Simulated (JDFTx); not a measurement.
System: YGe(110) (Cmcm bulk; lattice of mp-9971, not re-optimised at this level), 1x1 cell of 8 atoms in 8 planes (Y outermost, slab composition Y4Ge4), area 22.83 Å² a face, 6.6 Å between the outermost planes in a cell 22.9 Å high; k mesh 6×4×1, Fermi width 0.01 Ha, no spin polarisation. Whether this polymorph is the ambient one wasn't checked.

Profiles through the double layer of this slab, charged, in CANDLE, water, 1 M NaF; PBE, GBRV ultrasoft potentials, plane waves to 20/100 Ha, a modified build of JDFTx. z is the height above the outermost atoms, φ the plane-averaged electrostatic potential energy of an electron (zero in the bulk liquid), ρ_b the bound charge of solvent and ions, s the cavity shape function (0 in the solid, 1 in the liquid).

```json
[
 {"z (Å)": "0.92", "n (e/Å³)": "0.0621", "s": "0.06", "φ (eV)": "-1.325", "ρ_b (10⁻³ e/Å³)": "5.60"},
 {"z (Å)": "1.39", "n (e/Å³)": "0.0101", "s": "0.16", "φ (eV)": "-0.648", "ρ_b (10⁻³ e/Å³)": "-15.18"},
 {"z (Å)": "1.85", "n (e/Å³)": "0.0020", "s": "0.33", "φ (eV)": "-0.075", "ρ_b (10⁻³ e/Å³)": "-11.67"},
 {"z (Å)": "2.32", "n (e/Å³)": "0.0005", "s": "0.58", "φ (eV)": "-0.027", "ρ_b (10⁻³ e/Å³)": "-0.64"},
 {"z (Å)": "2.79", "n (e/Å³)": "0.0001", "s": "0.80", "φ (eV)": "-0.018", "ρ_b (10⁻³ e/Å³)": "0.00"},
 {"z (Å)": "3.26", "n (e/Å³)": "0.0000", "s": "0.96", "φ (eV)": "-0.014", "ρ_b (10⁻³ e/Å³)": "0.01"},
 {"z (Å)": "3.72", "n (e/Å³)": "0.0000", "s": "1.00", "φ (eV)": "-0.012", "ρ_b (10⁻³ e/Å³)": "0.00"},
 {"z (Å)": "4.19", "n (e/Å³)": "0.0000", "s": "1.00", "φ (eV)": "-0.011", "ρ_b (10⁻³ e/Å³)": "0.00"},
 {"z (Å)": "4.66", "n (e/Å³)": "0.0000", "s": "1.00", "φ (eV)": "-0.009", "ρ_b (10⁻³ e/Å³)": "0.00"},
 {"z (Å)": "5.13", "n (e/Å³)": "0.0000", "s": "1.00", "φ (eV)": "-0.008", "ρ_b (10⁻³ e/Å³)": "0.00"},
 {"z (Å)": "5.59", "n (e/Å³)": "0.0000", "s": "1.00", "φ (eV)": "-0.007", "ρ_b (10⁻³ e/Å³)": "0.00"},
 {"z (Å)": "6.06", "n (e/Å³)": "0.0000", "s": "1.00", "φ (eV)": "-0.006", "ρ_b (10⁻³ e/Å³)": "0.00"},
 {"z (Å)": "6.53", "n (e/Å³)": "0.0000", "s": "1.00", "φ (eV)": "-0.005", "ρ_b (10⁻³ e/Å³)": "0.00"},
 {"z (Å)": "7.00", "n (e/Å³)": "0.0000", "s": "1.00", "φ (eV)": "-0.004", "ρ_b (10⁻³ e/Å³)": "0.00"},
 {"z (Å)": "7.46", "n (e/Å³)": "0.0000", "s": "1.00", "φ (eV)": "-0.004", "ρ_b (10⁻³ e/Å³)": "0.00"},
 {"z (Å)": "7.93", "n (e/Å³)": "0.0000", "s": "1.00", "φ (eV)": "-0.003", "ρ_b (10⁻³ e/Å³)": "0.00"}
]
```

Q: Is the electrode positively or negatively charged, and roughly by how much?

A: Positively: σ = 2.7 μC/cm² per face. The liquid's bound charge is of the opposite sign overall, and far from the surface φ decays with the screening length (3.0 Å).
